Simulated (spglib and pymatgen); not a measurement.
LaCeNi10: one structure

The cell below is in an arbitrary setting: basis, origin, orientation and order of atoms are not standard.

```
CELL_PARAMETERS angstrom
      4.31852     0.24376     2.30257
     -4.13655    -2.47786     8.02053
      5.65158    -2.76137     0.12053
ATOMIC_POSITIONS crystal
  Ce 0.04895 0.76899 0.47567
  La 0.04895 0.26899 0.97567
  Ni 0.04895 0.76899 0.97567
  Ni 0.04216 0.52374 0.73042
  Ni 0.04895 0.26899 0.47567
  Ni 0.38796 0.92998 0.63666
  Ni 0.72319 0.09475 0.80143
  Ni 0.55166 0.01424 0.22092
  Ni 0.37471 0.44323 0.14991
  Ni 0.54624 0.52374 0.73042
  Ni 0.05574 0.01424 0.22092
  Ni 0.70994 0.60800 0.31468
```

Question: Determine the space group and list the independent atoms.

Answer: Orthorhombic, point group mmm, Pearson symbol oP12; the primitive cell holds 12 atoms. Sites, in one of the equivalent choices of origin:

Space group Pmmm (No. 47); a = 3.9458 Å, b = 4.9001 Å, c = 8.4859 Å, α = β = γ = 90.00°

```
atom  site  symmetry       x       y       z
----  ----  --------  ------  ------  ------
La      1c       mmm  0.0000  0.0000  0.5000
Ce      1e       mmm  0.0000  0.5000  0.0000
Ni      2r       mm2  0.0000  0.5000  0.3258
Ni      2q       mm2  0.0000  0.0000  0.1610
Ni      1h       mmm  0.5000  0.5000  0.5000
Ni      1b       mmm  0.5000  0.0000  0.0000
Ni      4v       m..  0.5000  0.2520  0.2452
```

Structure: Materials Project mp-1223428, relaxed with DFT. By spglib and pymatgen, symprec 0.01 Å.
